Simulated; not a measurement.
The crystal is GaWSeSN (heterobilayer).

The cell holds 5 atoms: 1 W, 1 S, 1 Se, 1 Ga and 1 N. Its edges and angles: a = 3.211 Å, b = 3.211 Å, c = 36.000 Å, α = 90.0°, β = 90.0°, γ = 120.0°. Regions: layer 1 (WSSe), 3 atoms (1 W, 1 S and 1 Se); layer 2 (GaN-hc), 2 atoms (1 Ga and 1 N). Vacuum lies along c.

```xyz
5
Lattice="3.2113 0.0000 0.0000 -1.6057 2.7811 0.0000 0.0000 0.0000 36.0000" Properties=species:S:1:pos:R:3
W     0.0000    1.8540   16.5217
S     1.6057    0.9270   18.0681
Se    1.6057    0.9270   14.8002
Ga    0.0000    0.0000   21.1791
N     0.0000    1.8540   21.1998
```

The structure was relaxed with PBE-D3(BJ). The runs that relaxed it are not among those shown. Spin-orbit coupling is left out unless a run names it.

Gaps computed with an electronic-structure code without a self-energy: PBE 1.53 eV.

What gap should G0W0 on PBE give (6×6×1 mesh, 474 empty bands, screening to 75 eV, PAW set soft_1 files)?

About 2.46 eV: on its mesh the run moves the gap from 1.52 eV by +0.94 eV. A band edge moves to another state on the way. Bands and cutoff are finite, so the gap is not at the basis limit. The miss can reach some tenths of an eV and take either sign; the mesh is an error of its own. The mesh in the plane is coarse for a sheet; gap and any exciton binding can still move on denser ones. The many-body steps are scalar-relativistic: spin-orbit coupling is not in them.

Measured cost of this study's runs, whether or not they are used above (PBE, GaWSeSN, 5 atoms, cutoff 420 eV), all on 4 threads of Arm Neoverse V1, shared host:

| run | k-mesh | empty bands | screening cutoff | frequencies | wall time |
| --- | --- | --- | --- | --- | --- |
| SCF and bands | 9×9×1 | – | – | – | 11 s |
| G0W0 | 6×6×1 | 474 | 75 eV | contour deformation | 6.4 min |

[Paths, hosts, dates, memory and timing lines, banners, echoed tables and standing remarks are left out of the program output.]

[Logs are printed without paths, hosts, clocks, repeated set-up lines and the standing remarks that a program may print on its own settings, such as how far it seeks lower states.]

[Runs of the session that timed out or met a known fault of the program may be left out.]

[Cells called generated may have been cut or substituted from an entry of the Crystallography Open Database or the Materials Project.]

[Hosts, paths, dates, database ids (printed as entryN), source tags and the programs' standing remarks are cut or masked in the printed files.]
